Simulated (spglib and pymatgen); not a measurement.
Space group Pnma (No. 62); a = 9.726 Å, b = 2.953 Å, c = 4.748 Å, α = β = γ = 90.00°

```csv
atom,site,symmetry,x,y,z
Li,4c,.m.,0.0107,0.7500,0.2287
Ru,4c,.m.,0.2443,0.2500,0.0384
N,4c,.m.,0.3645,0.2500,0.3612
```

The cell is strained by +3 % along [010]; perpendicular directions and fractional coordinates are kept.

### Question
Give the symmetry of the changed crystal and its independent sites.

### Answer
Orthorhombic, point group mmm (order 8, from 8), Pearson symbol oP12. (No energy is implied.) Sites in one of the equivalent settings:

Space group Pnma (No. 62); a = 9.726 Å, b = 3.042 Å, c = 4.748 Å, α = β = γ = 90.00°

```csv
atom,site,symmetry,x,y,z
Li,4c,.m.,0.0107,0.7500,0.2287
Ru,4c,.m.,0.2443,0.2500,0.0384
N,4c,.m.,0.3645,0.2500,0.3612
```

Coordinates from mp-1029251 of the Materials Project (computed, not measured). (spglib and pymatgen; tolerance 0.01 Å.)
